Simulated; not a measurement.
DFT, PBE, plane waves, the program's default PAW files: ZnF2, atoms displaced (from the phase in space group 136, mp-1873) (F4Zn2), 6 atoms. Basis and mesh were picked for this test and aren't claimed converged.

```json
{
  "cell": "4.70, 4.70, 3.13 Å; 90, 90, 90°",
  "distance_to_the_nearest_atom": "1.96 to 2.01 Å",
  "task": "single point",
  "k mesh": "4×4×6",
  "hamiltonian.xc": "pbe",
  "kind_of_files": "paw",
  "scf.occupations.method": "fermi_dirac",
  "scf.occupations.width": "0.05 eV",
  "output.forces": "true",
  "binding of workers (--pin)": "off",
  "k-point pools (--kpoint-pools)": "1",
  "memory maximum (--max-ram)": "8GiB",
  "accuracy": "medium (default)",
  "basis.precision": "auto (default)",
  "basis.xc_grid": "2 (default)",
  "scf.eigensolver.kind": "auto (default)",
  "scf.mixing.algorithm": "auto (default)",
  "scf.mixing.preconditioner": "auto (default)",
  "scf.convergence.dr2_threshold": "1e-07 (default)",
  "scf.lower_state_search": "light (default)",
  "k-points after symmetry": "52",
  "bands_at_the_start": "32",
  "electrons": "52",
  "plane waves at Γ": "1379",
  "cutoff (eV)": "420",
  "FFT grid": "32×32×24",
  "symmetry_operations": "1"
}
```

One run each. The counts of a restarted run leave out the earlier run.

All on 4 threads. Base settings, kept where nothing else is said: earlier_run = none (default) (scf.initial_density.chi_scale, scf.initial_density.normalization, checkpoint.read, checkpoint.density_extrapolation, kpoints.initial_grid not set). The settings tried:
- scf.initial_density.chi_scale = 0.1
- checkpoint.read = first.ck, earlier_run = first_atom_moved_ang=0.1 orbitals_saved=false
- kpoints.initial_grid = auto
- checkpoint.read = first.ck, earlier_run = first_atom_moved_ang=0.1 orbitals_saved=false, checkpoint.density_extrapolation = none
- checkpoint.read = first.ck, earlier_run = first_atom_moved_ang=0 orbitals_saved=false hamiltonian.xc=lda
- checkpoint.read = first.ck, earlier_run = first_atom_moved_ang=0.03 orbitals_saved=false
- checkpoint.read = first.ck, earlier_run = first_atom_moved_ang=0.3 orbitals_saved=false
- scf.initial_density.chi_scale = 0, scf.initial_density.normalization = cell
- checkpoint.read = first.ck, earlier_run = first_atom_moved_ang=0.03 orbitals_saved=true, checkpoint.density_extrapolation = none
- checkpoint.read = first.ck, earlier_run = first_atom_moved_ang=0 orbitals_saved=true scf.convergence.dr2_threshold=0.001
- checkpoint.read = first.ck, earlier_run = first_atom_moved_ang=0 orbitals_saved=false scf.convergence.dr2_threshold=0.001
- checkpoint.read = first.ck, earlier_run = first_atom_moved_ang=0.1 orbitals_saved=false, checkpoint.density_extrapolation = follow_atoms
- checkpoint.read = first.ck, earlier_run = first_atom_moved_ang=0 orbitals_saved=false kpoints.mp_grid.grid=2×2×3
- the base settings

Task: Name the extremes by SCF iterations: fewest, most, and any that don't converge.

Result: Fewest SCF iterations, with those close behind: checkpoint.read = first.ck, earlier_run = first_atom_moved_ang=0 orbitals_saved=false scf.convergence.dr2_threshold=0.001 (2); checkpoint.read = first.ck, earlier_run = first_atom_moved_ang=0 orbitals_saved=true scf.convergence.dr2_threshold=0.001 (2); checkpoint.read = first.ck, earlier_run = first_atom_moved_ang=0 orbitals_saved=false kpoints.mp_grid.grid=2×2×3 (5). Most among those that reach the base run's result: kpoints.initial_grid = auto (12); checkpoint.read = first.ck, earlier_run = first_atom_moved_ang=0.1 orbitals_saved=false, checkpoint.density_extrapolation = none (11); checkpoint.read = first.ck, earlier_run = first_atom_moved_ang=0.03 orbitals_saved=true, checkpoint.density_extrapolation = none (10); scf.initial_density.chi_scale = 0, scf.initial_density.normalization = cell (10); scf.initial_density.chi_scale = 0.1 (10); checkpoint.read = first.ck, earlier_run = first_atom_moved_ang=0.3 orbitals_saved=false (9). All converged. In the base run the program took: scf.mixing.algorithm MSR1, scf.eigensolver.kind band_cg, --slots 4.

```json
[
 {"setting": "checkpoint.read = first.ck, earlier_run = first_atom_moved_ang=0 orbitals_saved=false scf.convergence.dr2_threshold=0.001", "SCF iterations": "2", "applications of H to a band": "17466", "end": "converged"},
 {"setting": "checkpoint.read = first.ck, earlier_run = first_atom_moved_ang=0 orbitals_saved=true scf.convergence.dr2_threshold=0.001", "SCF iterations": "2", "applications of H to a band": "10522", "end": "converged"},
 {"setting": "checkpoint.read = first.ck, earlier_run = first_atom_moved_ang=0 orbitals_saved=false kpoints.mp_grid.grid=2×2×3", "SCF iterations": "5", "applications of H to a band": "26086", "end": "converged"},
 {"setting": "the base settings", "SCF iterations": "6", "applications of H to a band": "25318", "end": "converged"},
 {"setting": "checkpoint.read = first.ck, earlier_run = first_atom_moved_ang=0.03 orbitals_saved=false", "SCF iterations": "6", "applications of H to a band": "28905", "end": "converged"},
 {"setting": "checkpoint.read = first.ck, earlier_run = first_atom_moved_ang=0.1 orbitals_saved=false", "SCF iterations": "7", "applications of H to a band": "30169", "end": "converged"},
 {"setting": "checkpoint.read = first.ck, earlier_run = first_atom_moved_ang=0.1 orbitals_saved=false, checkpoint.density_extrapolation = follow_atoms", "SCF iterations": "7", "applications of H to a band": "30169", "end": "converged"},
 {"setting": "checkpoint.read = first.ck, earlier_run = first_atom_moved_ang=0 orbitals_saved=false hamiltonian.xc=lda", "SCF iterations": "8", "applications of H to a band": "31045", "end": "converged"},
 {"setting": "checkpoint.read = first.ck, earlier_run = first_atom_moved_ang=0.3 orbitals_saved=false", "SCF iterations": "9", "applications of H to a band": "35383", "end": "converged"},
 {"setting": "scf.initial_density.chi_scale = 0.1", "SCF iterations": "10", "applications of H to a band": "38740", "end": "converged"},
 {"setting": "scf.initial_density.chi_scale = 0, scf.initial_density.normalization = cell", "SCF iterations": "10", "applications of H to a band": "36721", "end": "converged"},
 {"setting": "checkpoint.read = first.ck, earlier_run = first_atom_moved_ang=0.03 orbitals_saved=true, checkpoint.density_extrapolation = none", "SCF iterations": "10", "applications of H to a band": "36598", "end": "converged"},
 {"setting": "checkpoint.read = first.ck, earlier_run = first_atom_moved_ang=0.1 orbitals_saved=false, checkpoint.density_extrapolation = none", "SCF iterations": "11", "applications of H to a band": "41993", "end": "converged"},
 {"setting": "kpoints.initial_grid = auto", "SCF iterations": "12", "applications of H to a band": "30042", "end": "converged"}
]
```

Keys are those of the program.
